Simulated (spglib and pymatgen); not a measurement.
This cell was written in a non-standard basis with a shifted origin.

```
CELL_PARAMETERS angstrom
     -2.28156    -1.88518     3.95261
    -11.90753    -1.89166    -1.60687
     -3.03828    -5.08151    -4.17738
ATOMIC_POSITIONS crystal
  C  0.08038 0.74264 0.88473
  C  0.08038 0.24264 0.28299
  C  0.22444 0.59858 0.52879
  C  0.22444 0.09858 0.92705
  O  0.50571 0.81731 0.47066
  O  0.06393 0.03157 0.94792
  O  0.78585 0.80965 0.86386
  O  0.09758 0.22544 0.89746
  O  0.79911 0.02391 0.34112
  O  0.24089 0.80965 0.86386
  O  0.78585 0.30965 0.16984
  O  0.06393 0.53157 0.64194
  O  0.24089 0.30965 0.16984
  O  0.51897 0.03157 0.94792
  O  0.79911 0.52391 0.26406
  O  0.09758 0.72544 0.30466
  O  0.51897 0.53157 0.64194
  O  0.20724 0.11578 0.50712
  O  0.20724 0.61578 0.91432
  O  0.50571 0.31731 0.54772
  Sm 0.56789 0.75513 0.21388
  Sm 0.73693 0.08609 0.59790
  Sm 0.73693 0.58609 0.88292
  Sm 0.56789 0.25513 0.92886
```

Question: Determine the space group and list the independent atoms.

Answer: Orthorhombic, point group mmm, Pearson symbol oP24; the primitive cell holds 24 atoms. Sites, in one of the equivalent choices of origin:

Space group Pnma (No. 62); a = 7.2459 Å, b = 4.9379 Å, c = 8.4299 Å, α = β = γ = 90.00°

```json
[
 {"atom": "Sm", "site": "4c", "symmetry": ".m.", "x": "0.1425", "y": "0.7500", "z": "0.1655"},
 {"atom": "C", "site": "4c", "symmetry": ".m.", "x": "0.3009", "y": "0.2500", "z": "0.3220"},
 {"atom": "O", "site": "4c", "symmetry": ".m.", "x": "0.0385", "y": "0.2500", "z": "0.6033"},
 {"atom": "O", "site": "4c", "symmetry": ".m.", "x": "0.2036", "y": "0.2500", "z": "0.1952"},
 {"atom": "O", "site": "8d", "symmetry": "1", "x": "0.3470", "y": "0.0225", "z": "0.3890"}
]
```

The structure is the DFT-relaxed one (GGA, GGA+U or r2SCAN) of Materials Project entry mp-1191822. Analysis: spglib and pymatgen, 0.01 Å.
